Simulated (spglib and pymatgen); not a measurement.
```cif
data_HfSe4Te
_chemical_formula_sum 'Hf1 Te1 Se4'
_space_group_name_H-M_alt 'P2/m'
_space_group_IT_number 10
_space_group_name_Hall '-P 2y'
_cell_length_a 6.62686
_cell_length_b 3.86678
_cell_length_c 6.84874
_cell_angle_alpha 90.000
_cell_angle_beta 90.369
_cell_angle_gamma 90.000
loop_
_atom_site_label
_atom_site_type_symbol
_atom_site_symmetry_multiplicity
_atom_site_Wyckoff_symbol
_atom_site_fract_x
_atom_site_fract_y
_atom_site_fract_z
_atom_site_occupancy
Hf1 Hf 1 f 0.00000 0.50000 0.50000 1
Te1 Te 1 a 0.00000 0.00000 0.00000 1
Se1 Se 2 m 0.23526 0.00000 0.34335 1
Se2 Se 2 n 0.75759 0.50000 0.18278 1
```

Q: Treat the ions as point charges Hf +4, Te +4, Se -2: what are the Madelung potentials and the lattice sum per formula unit?

A: Ewald energy -182.74 eV per HfTeSe4 (-17632 kJ/mol). Potentials: Hf (1f) -28.04 V, Te (1a) -26.04 V, Se (2m) 18.70 V, Se (2n) 18.59 V (zero of potential: the cell average). This is the point-charge term alone, without repulsion, polarisation or covalency.

The structure is the DFT-relaxed one (GGA, GGA+U or r2SCAN) of Materials Project entry mp-989651. Analysis: spglib and pymatgen, 0.01 Å.
